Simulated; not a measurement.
This singlet lies 0.37 eV below the relaxed triplet at the level frozen-core CCSD(T)/cc-pVTZ // B3LYP-D3(BJ)/def2-TZVP.

Species: CH₅BGe, SMILES `[BH2][Ge][CH3]` (lower singlet) (charge 0, multiplicity 1).

**Question.** Give a relaxed geometry from B3LYP-D3(BJ)/def2-TZVP run with an electronic-structure code.

**Answer.** This is not unique; one that fits is the end point of this relaxation, one of several conformers (outside a Z-matrix the atoms follow the SMILES, hydrogens last).
Z-matrix (Å, degrees):
```
Ge
C 1 2.0221
H 2 1.0876 1 110.44
H 2 1.0919 3 109.57 1 -121.50
H 2 1.0922 3 109.48 4 -117.61
B 1 2.0441 2 98.87 3 -179.28
H 6 1.1972 1 121.53 2 -94.71
H 6 1.1973 7 116.35 1 170.85
```
